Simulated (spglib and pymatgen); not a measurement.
# Lu₅Ge₃ in P6₃/mcm

```cif
data_Ge6Lu10
_chemical_formula_sum 'Lu10 Ge6'
_space_group_name_H-M_alt 'P63/mcm'
_space_group_IT_number 193
_space_group_name_Hall '-P 6c 2'
_cell_length_a 8.23346
_cell_length_b 8.23346
_cell_length_c 6.20393
_cell_angle_alpha 90.000
_cell_angle_beta 90.000
_cell_angle_gamma 120.000
loop_
_atom_site_label
_atom_site_type_symbol
_atom_site_symmetry_multiplicity
_atom_site_Wyckoff_symbol
_atom_site_fract_x
_atom_site_fract_y
_atom_site_fract_z
_atom_site_occupancy
Lu1 Lu 4 d 0.33333 0.66667 0.00000 1
Lu2 Lu 6 g 0.24118 0.24118 0.25000 1
Ge1 Ge 6 g 0.60635 0.60635 0.25000 1
```

### Question
Decompose the zone-centre vibrations into irreducible representations and say which are IR or Raman active.

### Answer
Point group 6/mmm, 16 atoms in the primitive cell, 48 modes. Γ = 2A1g + 3A2g + B1g + 2B2g + 3E1g + 5E2g + 3A2u + 3B1u + 2B2u + 5E1u + 3E2u. Acoustic: A2u + E1u. IR active: 2A2u + 4E1u. Raman active: 2A1g + 3E1g + 5E2g. Silent: 3A2g + B1g + 2B2g + 3B1u + 2B2u + 3E2u. (Labels as in phonopy's character tables, standard setting.)

Structure: Materials Project mp-1105989, relaxed with DFT. Worked out with spglib and pymatgen to 0.01 Å.
